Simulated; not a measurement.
Vertical ionisation energy (eV) of eight compounds of closed-shell metals: PBE beside CAM-B3LYP, computed with an electronic-structure code for isolated molecules in the bases named; differences from unrounded values. The eight are the first of their class met in an unordered collection, after screening for sound electronic states; none was chosen by its value. Functionals give these values as differences of separate SCF runs (ΔSCF), EOM-CCSD as a root; each molecule has one DFT geometry for both levels.

```
molecule                                                                                                                           basis  CAM-B3LYP
-----------------------------------------------------------------------------------------------------------------------------  ---------  ---------
CH7AlGe, SMILES [CH3][AlH][GeH3]                                                                                               def2-SVPD       9.47
Al(AsH2)(F)(Me) (CH₅AlAsF), SMILES [CH3][Al]([F])[AsH2]                                                                        def2-SVPD       9.40
Ga(Cl)(Me)(NH2) (CH₅ClGaN), SMILES [CH3][Ga]([NH2])[Cl]                                                                        def2-SVPD       9.97
C₂H₇MgNS, SMILES C[N](C)[Mg][SH]                                                                                               def2-SVPD       7.66
Al(H)3(OMe2) (C2H9AlO), SMILES COC.[AlH3] (of its parts, which are bonded in the computed structure), neutral, multiplicity 1  def2-SVPD       9.83
C₂H₇AlS, SMILES [CH3][Al]([SH])[CH3]                                                                                           def2-SVPD       9.82
Zn(Me)(OSiH3) (CH6OSiZn), SMILES [CH3][Zn][O][SiH3]                                                                            def2-SVPD      10.34
C2H8GaN, SMILES [GaH2][N](C)C                                                                                                  def2-SVPD       8.33
```

Task: Estimate the PBE values and say how PBE differs from CAM-B3LYP over the set. (An estimate is asked for; the answer gives what the named calculation found.)

Result: 
```
molecule                                                                                                                        PBE  difference
-----------------------------------------------------------------------------------------------------------------------------  ----  ----------
CH7AlGe, SMILES [CH3][AlH][GeH3]                                                                                               9.12       -0.35
Al(AsH2)(F)(Me) (CH₅AlAsF), SMILES [CH3][Al]([F])[AsH2]                                                                        9.08       -0.32
Ga(Cl)(Me)(NH2) (CH₅ClGaN), SMILES [CH3][Ga]([NH2])[Cl]                                                                        9.55       -0.42
C₂H₇MgNS, SMILES C[N](C)[Mg][SH]                                                                                               7.44       -0.23
Al(H)3(OMe2) (C2H9AlO), SMILES COC.[AlH3] (of its parts, which are bonded in the computed structure), neutral, multiplicity 1  9.27       -0.56
C₂H₇AlS, SMILES [CH3][Al]([SH])[CH3]                                                                                           9.30       -0.52
Zn(Me)(OSiH3) (CH6OSiZn), SMILES [CH3][Zn][O][SiH3]                                                                            9.63       -0.70
C2H8GaN, SMILES [GaH2][N](C)C                                                                                                  8.28       -0.06
```
PBE lies below CAM-B3LYP in 8 and above it in 0 of the eight; the mean signed difference is -0.40 and the largest -0.70 eV.
